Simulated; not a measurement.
C$_{2}$H$_{6}$As (SMILES C[As]C), doublet, at a GFN2-xTB geometry; PBE0/def2-SVP.

The program was given this input:
Input for the program:
```yaml
crystal:
  periodic: [false, false, false]
  atoms:
    - {symbol: C, position_ang: [1.43165747, -0.26662666, 0.83562543]}
    - {symbol: As, position_ang: [0.01549836, 0.11970649, -0.48591476]}
    - {symbol: C, position_ang: [-1.48306720, -0.13045273, 0.77620648]}
    - {symbol: H, position_ang: [1.31454001, -1.27079246, 1.24207516]}
    - {symbol: H, position_ang: [2.41716250, -0.19510628, 0.38106464]}
    - {symbol: H, position_ang: [1.38575203, 0.43815420, 1.66535037]}
    - {symbol: H, position_ang: [-1.47667013, -1.14038904, 1.18517416]}
    - {symbol: H, position_ang: [-2.43831371, 0.03173823, 0.28208196]}
    - {symbol: H, position_ang: [-1.40545812, 0.56855762, 1.60844936]}
basis:
  gaussian:
    orbitals: def2-SVP
hamiltonian:
  xc: pbe0
magnetization: {spin_polarized: true, initial_magnetization: 1}
```

What the program printed (banner, timings and long lists left out):

```
Functional definition: PBE0
924 factors; integrals over basis functions are off by at most 8.9e-4 eV
mean field evaluation 1: about -62986.0634 eV, gradient 3.9e1 eV
mean field evaluation 2: about -62981.5892 eV, gradient 4.6e1 eV
mean field evaluation 4: about -62993.3195 eV, gradient 1.1e0 eV
mean field evaluation 8: about -62993.4390 eV, gradient 6.3e-2 eV
mean field evaluation 16: about -62993.4390 eV, gradient 4.7e-5 eV
mean field -62993.43903998 eV, -2314.9661862327 hartree, gradient 4.6e-5 eV, S^2 0.754305; 0 other end points of the search recorded, 0 dependent functions left out
reference -62993.43906337 eV, -2314.9661870922 hartree; 26, 25 occupied and 64, 65 virtual orbitals, 924 factors
Total energy: -62993.43906337 eV, -2314.9661870922 hartree
```
